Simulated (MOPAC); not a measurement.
Input file for MOPAC: PM7 on C3H5NO (SMILES N#CCCO).

```
PM7 1SCF PRECISE CHARGE=0 THREADS=1
C3H5NO

N      2.83576306 1    -0.63207845 1    -0.04325293 1
C      1.82751832 1    -0.07986439 1    -0.03159362 1
C      0.53478066 1     0.59106624 1    -0.01627465 1
C     -0.62273671 1    -0.40514569 1     0.01589132 1
O     -1.81149211 1     0.36874392 1     0.02706837 1
H      0.47763618 1     1.24343698 1     0.85754609 1
H      0.44619290 1     1.22298530 1    -0.90241674 1
H     -0.54267811 1    -1.03309799 1     0.90952950 1
H     -0.57339296 1    -1.05465859 1    -0.86446246 1
H     -2.57159125 1    -0.22138736 1     0.04796513 1
```

It printed:

```
*******************************************************************************
 **                                                                           **
 **                              MOPAC v23.2.5                                **
 **                                                                           **
 *******************************************************************************
 ** MOPAC's Digital Object Identifier: https://doi.org/10.5281/zenodo.6511958 **
 **                                                                           **
 ** Please cite the open-source release paper for use of this MOPAC version:  **
 ** J. E. Moussa and J. J. P. Stewart (2026)                                  **
 ** MOPAC: An open-source semiempirical molecular orbital program             **
 ** J. Open Source Softw., 11(119), 8025, https://doi.org/10.21105/joss.08025 **
 *******************************************************************************

                              PM7 CALCULATION RESULTS

 *******************************************************************************
 *  PM7        - The PM7 Hamiltonian to be used
 *
 *
 *
 *                 CHARGE ON SYSTEM = 0
 *
 *
 *
 *  PRECISE    - TIGHTER CRITERIA TO BE USED
 *  1SCF       - DO 1 SCF AND THEN STOP
 *  THREADS=1  - MULTI-THREADING NOT USED
 *  T=         - A TIME OF 172800.0 SECONDS REQUESTED
 *  DUMP=N     - RESTART FILE WRITTEN EVERY 7200.0 SECONDS REQUESTED
 *******************************************************************************
PM7 1SCF PRECISE CHARGE=0 THREADS=1
 C3H5NO

   ATOM   CHEMICAL          X               Y               Z
  NUMBER   SYMBOL      (ANGSTROMS)     (ANGSTROMS)     (ANGSTROMS)

     1       N          2.83576306  *  -0.63207845  *  -0.04325293  *
     2       C          1.82751832  *  -0.07986439  *  -0.03159362  *
     3       C          0.53478066  *   0.59106624  *  -0.01627465  *
     4       C         -0.62273671  *  -0.40514569  *   0.01589132  *
     5       O         -1.81149211  *   0.36874392  *   0.02706837  *
     6       H          0.47763618  *   1.24343698  *   0.85754609  *
     7       H          0.44619290  *   1.22298530  *  -0.90241674  *
     8       H         -0.54267811  *  -1.03309799  *   0.90952950  *
     9       H         -0.57339296  *  -1.05465859  *  -0.86446246  *
    10       H         -2.57159125  *  -0.22138736  *   0.04796513  *



          CARTESIAN COORDINATES

    NO.       ATOM           X           Y           Z

     1         N          2.8358     -0.6321     -0.0433
     2         C          1.8275     -0.0799     -0.0316
     3         C          0.5348      0.5911     -0.0163
     4         C         -0.6227     -0.4051      0.0159
     5         O         -1.8115      0.3687      0.0271
     6         H          0.4776      1.2434      0.8575
     7         H          0.4462      1.2230     -0.9024
     8         H         -0.5427     -1.0331      0.9095
     9         H         -0.5734     -1.0547     -0.8645
    10         H         -2.5716     -0.2214      0.0480

 General Reference for PM7:
 "Optimization of Parameters for Semiempirical Methods VI: More Modifications to the
 NDDO Approximations and Re-optimization of Parameters", J. J. P. Stewart, J. Mol. Mod., 1:32, 19 (2013)
 https://link.springer.com/article/10.1007/s00894-012-1667-x

           Empirical Formula: C3 H5 N O  =    10 atoms



      MOLECULAR POINT GROUP   :   Cs


      RHF CALCULATION, NO. OF DOUBLY OCCUPIED LEVELS = 14


 -------------------------------------------------------------------------------
 PM7 1SCF PRECISE CHARGE=0 THREADS=1
 C3H5NO



     1SCF WAS SPECIFIED, SO BFGS WAS NOT USED
     SCF FIELD WAS ACHIEVED


                              PM7 CALCULATION
                                                       MOPAC v23.2.5 Linux




          FINAL HEAT OF FORMATION =        -21.60104 KCAL/MOL =     -90.37875 KJ/MOL


          COSMO AREA              =        111.99 SQUARE ANGSTROMS
          COSMO VOLUME            =         94.86 CUBIC ANGSTROMS

          IONIZATION POTENTIAL    =         11.229499 EV
          HOMO LUMO ENERGIES (EV) =        -11.229  0.973
          NO. OF FILLED LEVELS    =         14
          MOLECULAR WEIGHT        =         71.0786         POINT GROUP:  Cs

          MOLECULAR DIMENSIONS (Angstroms)

            Atom       Atom       Distance
            H    10    N     1     5.42370
            H     6    H     9     2.93894
            H     8    H     7     2.82400


          SCF CALCULATIONS        =          1





   ATOM   CHEMICAL          X               Y               Z
  NUMBER   SYMBOL      (ANGSTROMS)     (ANGSTROMS)     (ANGSTROMS)

     1       N          2.83576306  *  -0.63207845  *  -0.04325293  *
     2       C          1.82751832  *  -0.07986439  *  -0.03159362  *
     3       C          0.53478066  *   0.59106624  *  -0.01627465  *
     4       C         -0.62273671  *  -0.40514569  *   0.01589132  *
     5       O         -1.81149211  *   0.36874392  *   0.02706837  *
     6       H          0.47763618  *   1.24343698  *   0.85754609  *
     7       H          0.44619290  *   1.22298530  *  -0.90241674  *
     8       H         -0.54267811  *  -1.03309799  *   0.90952950  *
     9       H         -0.57339296  *  -1.05465859  *  -0.86446246  *
    10       H         -2.57159125  *  -0.22138736  *   0.04796513  *

                             CARTESIAN COORDINATES

   1    N        2.835763060    -0.632078450    -0.043252930
   2    C        1.827518320    -0.079864390    -0.031593620
   3    C        0.534780660     0.591066240    -0.016274650
   4    C       -0.622736710    -0.405145690     0.015891320
   5    O       -1.811492110     0.368743920     0.027068370
   6    H        0.477636180     1.243436980     0.857546090
   7    H        0.446192900     1.222985300    -0.902416740
   8    H       -0.542678110    -1.033097990     0.909529500
   9    H       -0.573392960    -1.054658590    -0.864462460
  10    H       -2.571591250    -0.221387360     0.047965130


           Empirical Formula: C3 H5 N O  =    10 atoms



      MOLECULAR POINT GROUP   :   Cs


                  EIGENVALUES
 -35.29082 -30.39693 -28.13284 -22.78829 -19.11360 -17.26290 -16.77292 -15.70394
 -14.65057 -13.71644 -13.41104 -12.77744 -12.66261 -11.22950   0.97324   1.10703
   2.04141   3.02389   3.13002   4.54813   5.02954   5.14722   5.23561   5.52021
   5.86242


              NET ATOMIC CHARGES AND DIPOLE CONTRIBUTIONS

  ATOM NO.   TYPE          CHARGE      No. of ELECS.   s-Pop       p-Pop
    1          N          -0.247238        5.2472     1.82878     3.41846
    2          C           0.105568        3.8944     1.11730     2.77713
    3          C          -0.279928        4.2799     1.04312     3.23681
    4          C           0.007561        3.9924     1.07356     2.91888
    5          O          -0.528719        6.5287     1.84846     4.68026
    6          H           0.188951        0.8110     0.81105
    7          H           0.188985        0.8110     0.81102
    8          H           0.124085        0.8759     0.87592
    9          H           0.124105        0.8759     0.87590
   10          H           0.316631        0.6834     0.68337
 DIPOLE           X         Y         Z       TOTAL
 POINT-CHG.    -2.320    -0.378     0.048     2.351
 HYBRID        -0.637     0.210     0.009     0.671
 SUM           -2.957    -0.168     0.057     2.963


          ATOMIC ORBITAL ELECTRON POPULATIONS

     Atom    s        px        py        pz
    1  N   1.82878   1.19940   1.11655   1.10251
    2  C   1.11730   0.92606   0.92764   0.92343
    3  C   1.04312   0.94240   1.08882   1.20559
    4  C   1.07356   0.82253   0.96237   1.13398
    5  O   1.84846   1.27339   1.42013   1.98675
    6  H   0.81105
    7  H   0.81102
    8  H   0.87592
    9  H   0.87590
   10  H   0.68337

 **********************
 *                    *
 * JOB ENDED NORMALLY *
 *                    *
 **********************




 == MOPAC DONE ==
```

The run finished.

Cost: around 0.03 core-seconds (rough).
